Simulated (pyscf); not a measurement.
9 silicon, germanium or tin steps of one kind (four-centre exchange, closed-shell): barrier in kJ/mol, from the separated reactants or the lowest minimum found. PySCF, gas phase, ωB97X-D3(BJ)/def2-SVP geometries. Functionals in def2-TZVP; the last column is ωB97M-D3(BJ)/def2-TZVP. Rows were drawn at random from the steps of this kind and element class whose saddle was verified and whose references are stable.

```csv
step,PBE,r²SCAN,B3LYP-D3(BJ),ωB97M-D3(BJ)
`[CH3][Si]([Cl])([Cl])[Cl]` + `[H][H]` → `[CH4]` + `[Cl][SiH]([Cl])[Cl]`,375.6,400.6,418.4,415.8
`[OH][P]([OH])[SiH3]` + `[H][H]` → `[OH][PH][OH]` + `[SiH4]`,139.2,146.3,168.6,171.1
`[NH2][SiH]([NH2])[SH]` + `[IH]` -> `[NH2][SiH]([NH2])[I]` + `[SH2]`,41.9,45.1,44.2,55.1
`[CH3][SnH3]` + `[H][H]` → `[CH4]` + `[SnH4]`,287.7,307.6,314.5,330.4
`[SiH3][GeH3]` + `[ClH]` -> `[SiH3][Cl]` + `[GeH4]`,135.8,141.3,150.7,163.1
`[FH]` + `[OH][GeH]([F])[F]` -> `[F][GeH]([F])[F]` + `[OH2]`,19.1,18.0,33.1,33.8
`[CH2]=[CH][GeH3]` + `[H][H]` → `[GeH4]` + `[CH2]=[CH2]`,287.8,300.8,314.6,319.4
`[SiH3][SH]` + `[OH][SiH3]` -> `[SiH3][O][SiH3]` + `[SH2]`,78.6,80.2,82.7,87.8
`[CH3][SiH2][CH2][Cl]` + `[H][H]` → `[CH3][SiH2][CH3]` + `[ClH]`,284.6,294.9,292.2,310.7
```

Differences from the last column (kJ/mol): PBE: mean -26.3, median -27.3, mean size 26.3, lower in 9 of 9; r²SCAN: mean -16.9, median -15.8, mean size 16.9, lower in 9 of 9; B3LYP-D3(BJ): mean -7.6, median -5.1, mean size 8.1, lower in 8 of 9. PBE is closest for row 8 (9.2 kJ/mol apart) and farthest for row 4 (42.7 kJ/mol). PBE, r²SCAN and M06-2X carry no added dispersion term. The last column is a level with limits of its own. Each barrier is that of the saddle found. Elements up to Kr have no core potential and no relativistic terms here. Elements past Kr carry the def2 core potentials, without spin-orbit coupling.
